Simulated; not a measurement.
This concerns the energy change from cell B to cell A (net 3 H added and 3 O added, other atoms rearranged, in a slab cell with four atoms a plane). Reaction: cell B + 3 H2O (gas) → cell A + 3/2 H2 (gas). A negative value means that the right-hand side lies lower.

Cell A: a slab of GaN (wurtzite, P6₃mc) cut along (0001), 43 atoms, hexagonal cell of 6.44 Å (35.9 Å²), symmetry P1 within 0.02 Å, 11.7 Å thick under 16 Å of vacuum, in-plane vectors held at the crystal's; planes from bottom to top: H3 | N4 | Ga4 | N4 | Ga4 | N4 | Ga4 | N4 | Ga4 | H4O4, its two faces unlike (dipole correction applied); added, foreign or displaced atoms, above the top plane and below the bottom plane: three times H bound to 1 N at 1.03 Å; OH bound through O to 1 Ga at 1.84 Å; three times OH bound through O to 1 Ga at 1.85 Å; partly filled levels (a metallic host or states in the gap) with PBE; spin state with PBE: net moment 0.8 μB a cell, k-point mesh 4×4×1.
```
CELL_PARAMETERS angstrom
      6.43675     0.00000     0.00000
      3.21837     5.57439     0.00000
      0.00000     0.00000    27.75946
ATOMIC_POSITIONS crystal
  N  0.98987 0.00189 0.32642
  Ga 0.15656 0.16892 0.34931
  N  0.98975 0.50260 0.32641
  Ga 0.17070 0.66175 0.34771
  N  0.49031 0.00204 0.32643
  Ga 0.64977 0.18272 0.34771
  N  0.49006 0.50208 0.32433
  Ga 0.64961 0.66191 0.34770
  N  0.15640 0.16905 0.41906
  Ga 0.98929 0.00097 0.44298
  N  0.15556 0.66923 0.41892
  Ga 0.98874 0.50428 0.44298
  N  0.65747 0.16738 0.41892
  Ga 0.49153 0.00154 0.44298
  N  0.65702 0.66969 0.41891
  Ga 0.49020 0.50191 0.44236
  N  0.99084 0.00128 0.51360
  Ga 0.15568 0.16970 0.53763
  N  0.98903 0.50282 0.51362
  Ga 0.15803 0.66752 0.53754
  N  0.48894 0.00300 0.51360
  Ga 0.65737 0.16823 0.53755
  N  0.49075 0.50128 0.51333
  Ga 0.65527 0.66965 0.53758
  N  0.15408 0.17229 0.60807
  Ga 0.99283 0.00159 0.63258
  N  0.16012 0.66621 0.60803
  Ga 0.98933 0.50502 0.63262
  N  0.66010 0.16638 0.60799
  Ga 0.48938 0.00526 0.63257
  N  0.65400 0.67230 0.60806
  Ga 0.49287 0.50151 0.63264
  H  0.99173 0.00374 0.28947
  H  0.99159 0.49890 0.28946
  H  0.48659 0.00397 0.28948
  O  0.00137 0.97035 0.69871
  H  0.12284 0.00262 0.71246
  O  0.95769 0.51367 0.69876
  H  0.98808 0.63656 0.71245
  O  0.45829 0.01569 0.69874
  H  0.48921 0.13884 0.71215
  O  0.50201 0.46967 0.69879
  H  0.62571 0.49914 0.71236
```

Cell B: a slab of GaN (wurtzite, P6₃mc) cut along (0001), 37 atoms, hexagonal cell of 6.44 Å (35.9 Å²), symmetry P1 within 0.02 Å, 11.8 Å thick under 16 Å of vacuum, in-plane vectors held at the crystal's; planes from bottom to top: H3 | N4 | Ga4 | N4 | Ga4 | N4 | Ga4 | Ga3N4 | Ga | HO, its two faces unlike (dipole correction applied); added, foreign or displaced atoms, above the top plane and below the bottom plane: Ga bound to 3 N at 2.16–2.20 Å; three times H bound to 1 N at 1.03 Å; OH bound through O to 1 Ga at 1.83 Å; spin state with PBE: run without spin, k-point mesh 4×4×1.
```
CELL_PARAMETERS angstrom
      6.43675     0.00000     0.00000
      3.21837     5.57439     0.00000
      0.00000     0.00000    27.75946
ATOMIC_POSITIONS crystal
  N  0.00113 0.00223 0.32630
  Ga 0.16796 0.16927 0.34911
  N  0.00101 0.50278 0.32619
  Ga 0.18208 0.66178 0.34737
  N  0.50164 0.00210 0.32626
  Ga 0.66077 0.18312 0.34743
  N  0.50147 0.50240 0.32413
  Ga 0.66103 0.66197 0.34752
  N  0.16785 0.16939 0.41899
  Ga 0.00036 0.00097 0.44246
  N  0.16634 0.66940 0.41870
  Ga 0.00044 0.50454 0.44295
  N  0.66841 0.16733 0.41878
  Ga 0.50305 0.00138 0.44282
  N  0.66894 0.66975 0.41891
  Ga 0.50102 0.50233 0.44180
  N  0.00161 0.00179 0.51314
  Ga 0.16566 0.16756 0.53590
  N  0.00166 0.50257 0.51429
  Ga 0.17242 0.67002 0.53828
  N  0.50045 0.00248 0.51402
  Ga 0.66892 0.17234 0.53761
  N  0.50105 0.50222 0.51270
  Ga 0.66514 0.66632 0.53712
  N  0.16500 0.16780 0.60966
  Ga 0.99422 0.99779 0.63394
  N  0.17251 0.66959 0.60898
  Ga 0.00122 0.50805 0.62131
  N  0.66812 0.17145 0.60780
  Ga 0.50517 0.00277 0.62085
  N  0.66464 0.66619 0.60977
  Ga 0.49905 0.49476 0.65099
  H  0.00301 0.00438 0.28934
  H  0.00251 0.49887 0.28924
  H  0.49781 0.00369 0.28931
  O  0.99527 0.97166 0.69950
  H  0.86765 0.11785 0.71398
```

Reference: an isolated H2 molecule (singlet) in a box of 11 × 11 × 13 Å.

Reference: an isolated H2O molecule (singlet) in a box of 11 × 13 × 13 Å.

Plane-wave PAW calculations with the program, its default PAW set, cutoff 420 eV, 500 eV for r2SCAN. The structures are at rest with PBE, within the held lattices; other levels are single points on them. HSE06 runs on coarser k-point meshes, mended by the PBE difference between the two meshes. Some cells are metallic or hold partly filled levels, where a hybrid on a coarse mesh is less sure. Neutral cells; Fermi-Dirac smearing of at most 0.05 eV in the solids, energies taken to zero width. The lattices are those relaxed with PBE, so at other levels the solids can be strained, which adds to the spread. Larger cells are relaxed from a start prepared with the learned potential CHGNet, on a coarser mesh till forces fall under 0.03 eV/Å, which some starts already meet. A dispersion term (D3(BJ), or D4 for r2SCAN) was computed beside these levels and is taken off wherever the name lacks it. The PAW files were made for PBE and serve at the other functionals too. Space groups of crystals are read within 0.01 Å. Static lattices, no vibrational contributions. Cells are local rest points, mostly with their start's symmetry. Spin states are those reached from the starting moments, not proven ground states. No correction for cell size. The state moves with the level: A has a net moment of 1.0 μB with HSE06 and 0.8 μB with PBE.

Task: Estimate the value that r2SCAN returns for this input.

Result: -2.51 eV, for cell B + 3 H2O (gas) → cell A + 3/2 H2 (gas).

Task: What do the other levels give, and how wide is the spread?

Result: 
```json
[
 {"Level": "PBE", "value (eV)": "-1.76", "less r2SCAN": "0.75"},
 {"Level": "HSE06", "value (eV)": "-1.29", "less r2SCAN": "1.22"}
]
```

The levels shown span 1.22 eV, from r2SCAN (-2.51) to HSE06 (-1.29).
